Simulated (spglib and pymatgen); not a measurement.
Space group P-4m2 (No. 115); a = 4.2443 Å, b = 4.2443 Å, c = 10.9782 Å, α = 90.00°, β = 90.00°, γ = 90.00°

```tsv
atom	site	symmetry	x	y	z
Ca	2g	2mm.	0.0000	0.5000	0.2499
Ga	2g	2mm.	0.5000	0.0000	0.1384
Ga	2g	2mm.	0.5000	0.0000	0.3631
Ga	1d	-4m2	0.0000	0.0000	0.5000
Ga	1a	-4m2	0.0000	0.0000	0.0000
Ga	1c	-4m2	0.5000	0.5000	0.5000
Ag	1b	-4m2	0.5000	0.5000	0.0000
```

Task: What layers does a cut along (101) meet, and what is the surface unit cell?

Result: Surface mesh 4.244 Å × 11.770 Å, angle 90.0°, area 49.96 Å². The stacking repeats (up to a lateral shift) every 3.959 Å. Layers (atoms within 0.1 Å grouped), per mesh:

```
layer  height (Å)  atoms  gap to next (Å)
-----  ----------  -----  ---------------
1            0.00  Ag Ga             0.55
2            0.55    Ga2             0.89
3            1.43    Ga2             0.55
4            1.98    Ga2             0.99
5            2.97    Ca2             0.99
```

The structure is the DFT-relaxed one (GGA, GGA+U or r2SCAN) of Materials Project entry mp-1227351. By spglib and pymatgen, symprec 0.01 Å.
